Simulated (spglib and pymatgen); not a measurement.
# Zr3Rh5: a form to analyse

```
Zr3Rh5
1.0
    4.36103    -3.50129     0.00000
    4.36103     3.50129     0.00000
    0.00000     0.00000     8.63496
Zr Rh
6 10
Cartesian
  4.36103   0.44578   6.47622
  4.36103  -0.44578   2.15874
  1.80887   0.00000   4.31748
  6.91319   0.00000   4.31748
  6.91319   0.00000   0.00000
  1.80887   0.00000   0.00000
  4.36103   1.48251   0.22347
  4.36103  -1.48251   8.41149
  4.36103  -1.48251   4.54095
  4.36103   1.48251   4.09401
  2.31056  -1.68629   6.47622
  6.41150   1.68629   2.15874
  2.31056   1.68629   2.15874
  6.41150  -1.68629   6.47622
  4.36103  -3.41494   2.15874
  4.36103   3.41494   6.47622
```

Task: Compute the reciprocal basis b1, b2, b3 (a_i·b_j = 2π δ_ij).

Result: rows in 1/Å:
```
 0.7204  -0.8973   0.0000
 0.7204   0.8973   0.0000
 0.0000   0.0000   0.7276
```

Zone volume 0.9407 Å⁻³.

Task: How many irreducible k-points remain of a Γ-centred 8×8×6 mesh, with time reversal?

Result: 84 of 384.

The structure is the DFT-relaxed one (GGA, GGA+U or r2SCAN) of Materials Project entry mp-2626. Worked out with spglib and pymatgen to 0.01 Å.
